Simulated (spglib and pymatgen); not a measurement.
Space group P-31m (No. 162); a = 4.813 Å, b = 4.813 Å, c = 4.682 Å, α = 90.00°, β = 90.00°, γ = 120.00°

```json
[
 {"atom": "Mn", "site": "1a", "symmetry": "-3.m", "x": "0.0000", "y": "0.0000", "z": "0.0000"},
 {"atom": "As", "site": "2d", "symmetry": "3.2", "x": "0.3333", "y": "0.6667", "z": "0.5000"},
 {"atom": "O", "site": "6k", "symmetry": "..m", "x": "0.3681", "y": "0.3681", "z": "0.2825"}
]
```

Decompose the zone-centre vibrations into irreducible representations and say which are IR or Raman active.

Point group -3m, 9 atoms in the primitive cell, 27 modes. Γ = 2A1g + 2A2g + 4Eg + A1u + 4A2u + 5Eu. Acoustic: A2u + Eu. IR active: 3A2u + 4Eu. Raman active: 2A1g + 4Eg. Silent: 2A2g + A1u. (Labels as in phonopy's character tables, standard setting.)

The structure is the DFT-relaxed one (GGA, GGA+U or r2SCAN) of Materials Project entry mp-19409. By spglib and pymatgen, symprec 0.01 Å.
